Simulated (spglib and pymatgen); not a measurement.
An unreduced description of a crystal follows.

```
Sr3(AlAs2)2
1.0
   -4.11841    -0.43862     7.50453
   10.15058     2.00391    -1.61943
    2.72919     7.12670    -7.93622
Al As Sr
4 8 6
Direct
  0.58163   0.13305   0.16178
  0.08163   0.88655   0.66178
  0.73837   0.54287   0.49888
  0.23837   0.29637   0.99888
  0.30347   0.45573   0.15520
  0.15195   0.77366   0.55594
  0.01653   0.13713   0.50546
  0.51653   0.97369   0.00546
  0.66805   0.65576   0.60472
  0.65195   0.42210   0.05594
  0.16805   0.00732   0.10472
  0.80347   0.29229   0.65520
  0.69315   0.96658   0.61862
  0.62685   0.72172   0.04204
  0.66000   0.31288   0.83033
  0.16000   0.11654   0.33033
  0.19315   0.70770   0.11862
  0.12685   0.46284   0.54204
```

Reduce this cell to its standard setting and name the space group.

Monoclinic, point group 2/m, Pearson symbol mS36; the primitive cell holds 18 atoms. Sites, in one of the equivalent choices of origin:

Space group C2/c (No. 15); a = 13.573 Å, b = 10.472 Å, c = 6.844 Å, α = γ = 90.00°, β = 90.56°

| atom | site | symmetry | x | y | z |
|---|---|---|---|---|---|
| Sr | 8f | 1 | 0.1224 | 0.1294 | 0.0383 |
| Sr | 4e | 2 | 0.0000 | 0.5982 | 0.2500 |
| Al | 8f | 1 | 0.2049 | 0.3767 | 0.4186 |
| As | 8f | 1 | 0.1168 | 0.1758 | 0.5244 |
| As | 8f | 1 | 0.1593 | 0.4183 | 0.0749 |

Structure: Materials Project mp-1189305, relaxed with DFT. Worked out with spglib and pymatgen to 0.01 Å.
